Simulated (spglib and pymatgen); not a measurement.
Pd(PbBr3)2 in P2₁/c

```cif
data_Br12Pb4Pd2
_chemical_formula_sum 'Pd2 Pb4 Br12'
_space_group_name_H-M_alt 'P21/c'
_space_group_IT_number 14
_space_group_name_Hall '-P 2ybc'
_cell_length_a 9.67573
_cell_length_b 6.76237
_cell_length_c 8.32838
_cell_angle_alpha 90.000
_cell_angle_beta 90.545
_cell_angle_gamma 90.000
loop_
_space_group_symop_operation_xyz
  'x, y, z'
  '-x, -y, -z'
  '-x, y+1/2, -z+1/2'
  'x, -y+1/2, z+1/2'
loop_
_atom_site_label
_atom_site_type_symbol
_atom_site_symmetry_multiplicity
_atom_site_Wyckoff_symbol
_atom_site_fract_x
_atom_site_fract_y
_atom_site_fract_z
_atom_site_occupancy
Pd1 Pd 2 a 0.00000 0.00000 0.00000 1
Pb1 Pb 4 e 0.28087 0.54482 0.12110 1
Br1 Br 4 e 0.55556 0.34445 0.16863 1
Br2 Br 4 e 0.06012 0.80112 0.34968 1
Br3 Br 4 e 0.23928 0.38003 0.47461 1
```

Problem. Do the factor-group analysis of the Γ-point phonons.

Solution. Point group 2/m, 18 atoms in the primitive cell, 54 modes. Γ = 12Ag + 12Bg + 15Au + 15Bu. Acoustic: Au + 2Bu. IR active: 14Au + 13Bu. Raman active: 12Ag + 12Bg. Silent: none. (Labels as in phonopy's character tables, standard setting.)

Problem. State what symmetry allows for the dielectric, piezoelectric and elastic tensors.

Solution. 
- Point group = 2/m
- Centre of inversion = yes
- Chiral (Sohncke) group = no
- Spontaneous polarisation = forbidden
- Dielectric tensor = 4 independent; non-zero ε11, ε22, ε33, ε13
- Piezoelectric tensor = all zero
- Elastic tensor = 13 independent; non-zero C11, C12, C13, C15, C22, C23, C25, C33, C35, C44, C46, C55, C66

(Cartesian frame: b along y, a along x; Voigt indices.)

The structure is the DFT-relaxed one (GGA, GGA+U or r2SCAN) of Materials Project entry mp-28983. By spglib and pymatgen, symprec 0.01 Å.
